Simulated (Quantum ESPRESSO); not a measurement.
# RbYTe$_{2}$: field gradients at the nuclei

```yaml
crystal:
  lattice:
    - [4.51541, 0.00000, 0.00000]
    - [-2.25771, 3.91046, 0.00000]
    - [0.00000, 0.00000, 17.03131]
  atoms:
    - { symbol: Rb, position: [0.33333, 0.66667, 0.25000] }
    - { symbol: Rb, position: [0.66667, 0.33333, 0.75000] }
    - { symbol: Y, position: [0.00000, 0.00000, 0.00000] }
    - { symbol: Y, position: [0.00000, 0.00000, 0.50000] }
    - { symbol: Te, position: [0.33333, 0.66667, 0.60014] }
    - { symbol: Te, position: [0.66667, 0.33333, 0.39986] }
    - { symbol: Te, position: [0.66667, 0.33333, 0.10014] }
    - { symbol: Te, position: [0.33333, 0.66667, 0.89986] }
```
Geometry: a computed entry of the Materials Project; it was not checked against measured cells. It is RbYTe2 in P6₃/mmc; whether this form has been observed was not checked. Stability against distortions was not tested. The run has no spin polarisation.

Convention: |Vzz| is the largest principal value, η_Q = (Vxx − Vyy)/Vzz, |C_Q| = |eQVzz/h|. Cores are frozen. Rb, Y, Te had no test against all-electron runs. Spin–orbit coupling is left out, a limit on Te.

Quadrupole moments taken as inputs (sizes, barn, from the tables of PySCF and pymatgen): ⁸⁵Rb 0.276.

What do the calculations give at each independent site (field gradients by the PAW reconstruction of the field gradient on a scalar-relativistic PBE ground state (a modified build of Quantum ESPRESSO, JTH datasets), 20 Ha, k-mesh 6×6×2 through Γ)?


| site | site symmetry | Vzz (10²¹ V/m²) | η_Q | ∣C_Q∣ (MHz) |
|---|---|---|---|---|
| Rb (atoms 1, 2) | -6m2 | -3.62 | 0.00 | 24.2 (⁸⁵Rb) |
| Y (atoms 3, 4) | -3m | 0.22 | 0.00 | – |
| Te (atoms 5, 6, 7, 8) | 3m | -0.77 | 0.00 | – |
